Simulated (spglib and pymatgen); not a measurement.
An unreduced description of a crystal follows.

```
CELL_PARAMETERS angstrom
      4.12971    10.80165    -1.05048
     18.29744     5.46597    -0.21804
      4.20844    10.37575    -5.12035
ATOMIC_POSITIONS crystal
  In 0.34957 0.47890 0.25241
  In 0.60457 0.22390 0.75241
  In 0.82752 0.84069 0.25241
  In 0.57896 0.74174 0.25241
  In 0.35964 0.96106 0.75241
  In 0.04856 0.46106 0.25241
  In 0.80610 0.86211 0.75241
  In 0.26788 0.24174 0.75241
  In 0.27795 0.72390 0.25241
  In 0.49694 0.60985 0.75241
  In 0.80000 0.36211 0.25241
  In 0.61368 0.10985 0.25241
  In 0.82142 0.34069 0.75241
  In 0.02295 0.97890 0.75241
  In 0.01384 0.09295 0.25241
  In 0.13058 0.59295 0.75241
  Se 0.40551 0.42498 0.75241
  Se 0.07485 0.92498 0.25241
  Se 0.72922 0.03274 0.75241
  Se 0.89830 0.17006 0.75241
  Se 0.55267 0.27782 0.25241
  Se 0.09190 0.67006 0.25241
  Se 0.22201 0.77782 0.75241
  Se 0.53562 0.53274 0.25241
```

Q: Reduce this cell to its standard setting and name the space group.

A: Orthorhombic, point group mmm, Pearson symbol oP24; the primitive cell holds 24 atoms. Sites, in one of the equivalent choices of origin:

Space group Pnnm (No. 58); a = 11.6118 Å, b = 15.1620 Å, c = 4.0929 Å, α = β = γ = 90.00°

```csv
atom,site,symmetry,x,y,z
In,4g,..m,0.4055,0.3597,0.0000
In,4g,..m,0.2470,0.7393,0.0000
In,4g,..m,0.1916,0.0085,0.0000
In,4g,..m,0.0867,0.3775,0.0000
Se,4g,..m,0.0847,0.1764,0.0000
Se,4g,..m,0.1532,0.5687,0.0000
```

Structure: Materials Project mp-627397, relaxed with DFT. Worked out with spglib and pymatgen to 0.01 Å.
